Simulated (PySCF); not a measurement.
Gas-phase reaction: 2 Al + 5 C2H6 → 2 AlH(CH3)2 + 2 C3H8

Energies from PySCF, thermal terms from the rigid-rotor harmonic-oscillator model, ideal gas at 1 bar. † marks an energy on the PBE0/def2-TZVP geometry and frequencies; other levels use their own. 6-31G* has spherical d functions here. Open shells (unrestricted): Al (multiplicity 2); the rest are closed-shell singlets. Spin-orbit splitting is ignored; it lowers the true energy and changes the entropy of Al. B3LYP is the form with VWN-RPA correlation. AlH(CH3)2: computed as isolated molecules; such fragments, hydroxides, amides, oligomers or adducts are transient or little studied in the gas.

PBE/def2-TZVP† gives ΔH°(298 K) = -425 kJ.

### Question
What do B3LYP/6-31G*, PBE/def2-SVP, ωB97M-V/def2-TZVP† give?

### Answer
B3LYP/6-31G*: -365 kJ; PBE/def2-SVP: -429 kJ; ωB97M-V/def2-TZVP†: -466 kJ. For scale, ΔH°(298 K) is -425 kJ at this level, -466 kJ at ωB97M-V/def2-TZVP†, and runs from -517 to -274 kJ over the 19 levels computed.
